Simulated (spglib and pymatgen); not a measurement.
Simulated powder pattern, Cu Kα1, λ = 1.54056 Å (kinematic, ideal powder, no thermal factors, no anomalous dispersion; the 14 strongest lines at most, above 1 %, up to 2θ = 90°):

| 2θ (°) | I/Imax (%) |
|---|---|
| 17.98 | 71 |
| 29.13 | 23 |
| 29.87 | 20 |
| 34.05 | 18 |
| 34.06 | 100 |
| 34.31 | 54 |
| 34.83 | 42 |
| 35.44 | 28 |
| 36.43 | 18 |
| 41.43 | 19 |
| 41.89 | 36 |
| 55.76 | 27 |
| 59.38 | 16 |
| 60.38 | 60 |

Question: Which structure gives this pattern?
A) Co2SnO4, Imma (No. 74), a = 5.9768 Å, b = 6.2204 Å, c = 8.7109 Å, α = β = γ = 90.00°
B) MnSnO3, R-3, hexagonal axes (No. 148), a = b = 5.3779 Å, c = 14.4392 Å, α = β = 90.00°, γ = 120.00°
C) Ti2Co3Sn2, R3m, hexagonal axes (No. 160), a = b = 4.2334 Å, c = 20.5289 Å, α = β = 90.00°, γ = 120.00°
D) Sr2SnO4, I4/mmm (No. 139), a = b = 4.0642 Å, c = 12.6371 Å, α = β = γ = 90.00°

Answer: A, Co2SnO4, Imma (No. 74), a = 5.9768 Å, b = 6.2204 Å, c = 8.7109 Å, α = β = γ = 90.00°

Other candidates: Sr2SnO4, DFT-relaxed, Materials Project mp-3376; Ti2Co3Sn2, DFT-relaxed, Materials Project mp-1217124; MnSnO3, DFT-relaxed, Materials Project mp-20569.

Coordinates from mp-36028 of the Materials Project (computed, not measured). Analysis: spglib and pymatgen, 0.01 Å.
